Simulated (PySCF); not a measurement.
Gas-phase reaction: P₂ + 2 PH₂ + 4 SiH₄ ⇌ 4 H₃SiPH₂

Computed with PySCF and rigid-rotor harmonic-oscillator thermochemistry at 1 bar. † marks an energy on the PBE0/def2-TZVP geometry and frequencies; other levels use their own. 6-31G* has spherical d functions here. Open shells (unrestricted): PH₂ (multiplicity 2); the rest are closed-shell singlets. B3LYP is the form with VWN-RPA correlation. PH₂: computed as isolated molecules; such fragments, hydroxides, amides, oligomers or adducts are transient or little studied in the gas. The harmonic model lacks anharmonicity and excited electronic states, which grow with temperature; levels with a mode under 35 cm⁻¹ are left out. Internal rotation in H₃SiPH₂ is treated as a harmonic vibration of one conformer, which makes the entropy rough.

ΔH° and ΔS° at 298 K: B3LYP/6-31G* -358 kJ, -344 J/K; B3LYP/def2-TZVP† -368 kJ, -343 J/K; HF/def2-TZVP† -272 kJ, -343 J/K; r2SCAN/def2-TZVP† -433 kJ, -343 J/K; LDA/def2-TZVP† -563 kJ, -343 J/K.

Task: With the heat capacities included, give log10 K (1 bar) at 600, 800, 1200, 1600, 2500 K from B3LYP/6-31G*, B3LYP/def2-TZVP†, HF/def2-TZVP†, r2SCAN/def2-TZVP†, LDA/def2-TZVP†.

Result: 
| T (K) | B3LYP/6-31G* | B3LYP/def2-TZVP† | HF/def2-TZVP† | r2SCAN/def2-TZVP† | LDA/def2-TZVP† |
|---|---|---|---|---|---|
| 600 | 13.4 | 14.4 | 6.0 | 20.0 | 31.3 |
| 800 | 5.9 | 6.6 | 0.3 | 10.9 | 19.3 |
| 1200 | -1.4 | -0.9 | -5.1 | 2.0 | 7.6 |
| 1600 | -4.9 | -4.4 | -7.6 | -2.3 | 1.9 |
| 2500 | -8.3 | -8.0 | -10.0 | -6.6 | -3.9 |
